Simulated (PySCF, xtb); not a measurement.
C3H10N2Si, SMILES C(/CN)=N\C[SiH3]. One conformer was computed; it need not be the lowest.

Harmonic wavenumbers (cm⁻¹) from GFN2-xTB (xtb) at its own minimum, in rising order: 45, 93, 111, 116, 232, 258, 311, 439, 468, 513, 566, 724, 763, 780, 784, 818, 849, 914, 953, 1068, 1091, 1113, 1137, 1172, 1229, 1245, 1300, 1358, 1456, 1460, 1564, 1746, 2251, 2260, 2301, 2829, 2840, 2859, 2922, 2961, 3387, 3418.

What does B3LYP-D3(BJ)/def2-SVP in PySCF give at its own minimum? (The exact figures need the calculation; the answer reports its results.)

48, 99, 119, 145, 263, 274, 328, 473, 479, 528, 615, 737, 821, 843, 896, 928, 951, 956, 988, 1051, 1091, 1134, 1167, 1203, 1237, 1299, 1350, 1418, 1444, 1466, 1636, 1771, 2213, 2225, 2238, 2950, 2980, 2982, 3035, 3055, 3494, 3574. Paired by order, the mean absolute difference is 51 cm⁻¹ and the zero-point energies are 78.2 and 80.8 kcal/mol.
